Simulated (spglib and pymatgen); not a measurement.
Space group I4/mmm (No. 139); a = b = 4.046 Å, c = 15.534 Å, α = β = γ = 90.00°

| atom | site | symmetry | x | y | z |
|---|---|---|---|---|---|
| Gd | 4e | 4mm | 0.0000 | 0.0000 | 0.3248 |
| Ti | 4c | mmm. | 0.0000 | 0.5000 | 0.0000 |
| Ge | 4e | 4mm | 0.0000 | 0.0000 | 0.1197 |

**Question.** Expand the sites to the full conventional cell.

**Answer.** 12 atoms, in fractional coordinates:

| atom | x | y | z |
|---|---|---|---|
| Gd | 0.0000 | 0.0000 | 0.3248 |
| Gd | 0.0000 | 0.0000 | 0.6752 |
| Gd | 0.5000 | 0.5000 | 0.1752 |
| Gd | 0.5000 | 0.5000 | 0.8248 |
| Ti | 0.0000 | 0.5000 | 0.0000 |
| Ti | 0.0000 | 0.5000 | 0.5000 |
| Ti | 0.5000 | 0.0000 | 0.0000 |
| Ti | 0.5000 | 0.0000 | 0.5000 |
| Ge | 0.0000 | 0.0000 | 0.1197 |
| Ge | 0.0000 | 0.0000 | 0.8803 |
| Ge | 0.5000 | 0.5000 | 0.3803 |
| Ge | 0.5000 | 0.5000 | 0.6197 |

The structure is the DFT-relaxed one (GGA, GGA+U or r2SCAN) of Materials Project entry mp-20070. Analysis: spglib and pymatgen, 0.01 Å.
